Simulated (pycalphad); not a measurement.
Computed with pycalphad from the COST 507 light-alloy database (1999), at 1 atm. The database dates from 1999; later assessments differ in places, in temperatures and in the compounds included. Amounts are mole fractions of atoms. Diffusion is slow at the low end, where real alloys seldom reach equilibrium.

Problem. Give the equilibrium state of Zn-0.28Cu (at.%) at 300 K.

Solution. hcp (Zn), fraction 0.987, with 0.08 Cu at.%; hcp, fraction 0.013, with 15.5 Cu at.%.

In Cu-Zn the hcp model also describes the ε phase near CuZn₄.
